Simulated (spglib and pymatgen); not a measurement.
Consider the following.

```xyz
20
Lattice="5.4674 0.0000 0.0000 0.0000 7.8097 0.0000 0.0000 0.0000 5.5501" Properties=species:S:1:pos:R:3 pbc="T T T"
La     2.7901     1.9524     5.5164
La     2.6774     5.8573     0.0337
La     5.4111     5.8573     2.7413
La     0.0564     1.9524     2.8088
Co     2.7337     3.9049     2.7751
Co     0.0000     3.9049     0.0000
Co     0.0000     0.0000     0.0000
Co     2.7337     0.0000     2.7751
O      1.2928     4.2358     1.4138
O      4.1747     3.5740     4.1364
O      1.4409     3.5740     4.1889
O      4.0265     4.2358     1.3613
O      4.0265     7.4788     1.3613
O      1.4409     0.3309     4.1889
O      4.1747     0.3309     4.1364
O      1.2928     7.4788     1.4138
O      5.4579     1.9524     0.4064
O      0.0096     5.8573     5.1437
O      2.7433     5.8573     3.1815
O      2.7242     1.9524     2.3686
```

Q: Reduce this cell to its standard setting and name the space group.

A: Orthorhombic, point group mmm, Pearson symbol oP20; the primitive cell holds 20 atoms. Sites, in one of the equivalent choices of origin:

Space group Pnma (No. 62); a = 5.467 Å, b = 7.810 Å, c = 5.550 Å, α = 90.00°, β = 90.00°, γ = 90.00°

```
atom  site  symmetry       x       y       z
----  ----  --------  ------  ------  ------
La      4c       .m.  0.0103  0.2500  0.5061
Co      4a        -1  0.0000  0.0000  0.0000
O       8d         1  0.2364  0.5424  0.2547
O       4c       .m.  0.4983  0.2500  0.4268
```

Structure: Materials Project mp-1185232, relaxed with DFT. Analysis: spglib and pymatgen, 0.01 Å.
